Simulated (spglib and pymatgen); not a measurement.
A powder of Tb$_{7}$FeI$_{12}$ is trigonal.

Simulated powder pattern, Cu Kα, λ = 1.54184 Å (kinematic, ideal powder, no thermal factors, no anomalous dispersion; the 18 strongest lines at most, above 1 %, up to 2θ = 90°):

```json
[
 {"2θ (°)": "10.43", "I/Imax (%)": "9.9"},
 {"2θ (°)": "11.34", "I/Imax (%)": "27"},
 {"2θ (°)": "19.19", "I/Imax (%)": "4.6"},
 {"2θ (°)": "25.12", "I/Imax (%)": "12"},
 {"2θ (°)": "27.09", "I/Imax (%)": "9.9"},
 {"2θ (°)": "28.92", "I/Imax (%)": "100"},
 {"2θ (°)": "29.96", "I/Imax (%)": "5.7"},
 {"2θ (°)": "33.25", "I/Imax (%)": "7.2"},
 {"2θ (°)": "34.18", "I/Imax (%)": "5.8"},
 {"2θ (°)": "36.12", "I/Imax (%)": "6.1"},
 {"2θ (°)": "40.97", "I/Imax (%)": "34"},
 {"2θ (°)": "41.73", "I/Imax (%)": "35"},
 {"2θ (°)": "50.27", "I/Imax (%)": "4.7"},
 {"2θ (°)": "51.57", "I/Imax (%)": "16"},
 {"2θ (°)": "59.92", "I/Imax (%)": "11"},
 {"2θ (°)": "67.33", "I/Imax (%)": "11"},
 {"2θ (°)": "68.42", "I/Imax (%)": "12"},
 {"2θ (°)": "75.67", "I/Imax (%)": "8.0"}
]
```

**Question.** What lattice and cell parameters give these lines?

**Answer.** Centring R, a = 15.6069 Å, b = 15.6069 Å, c = 10.8896 Å, α = 90.00°, β = 90.00°, γ = 120.00°. Lines: 10.43° (1 0 -1 1), 11.34° (1 1 -2 0), 19.19° (2 1 -3 1)+(3 -1 -2 1), 25.12° (1 3 -4 1)+(4 -3 -1 1), 27.09° (2 -1 -1 3)+(1 1 -2 3), 28.92° (4 -1 -3 2)+(3 1 -4 2), 29.96° (3 2 -5 1)+(5 -2 -3 1), 33.25° (2 3 -5 2)+(5 -3 -2 2), 34.18° (0 5 -5 1), 36.12° (2 4 -6 1)+(6 -4 -2 1), 40.97° (1 3 -4 4)+(4 -3 -1 4), 41.73° (5 2 -7 0)+(2 5 -7 0), 50.27° (0006), 51.57° (2 6 -8 2)+(8 -6 -2 2), 59.92° (8 -2 -6 4)+(6 2 -8 4), 67.33° (5 2 -7 6)+(7 -5 -2 6), 68.42° (9 1 -10 2)+(11 -6 -5 2), 75.67° (6 5 -11 4)+(10 -9 -1 4). The structure behind the pattern has space group R-3, hexagonal axes (No. 148); the lines alone need not fix it.

Structure: Materials Project mp-1105605, relaxed with DFT. (spglib and pymatgen; tolerance 0.01 Å.)
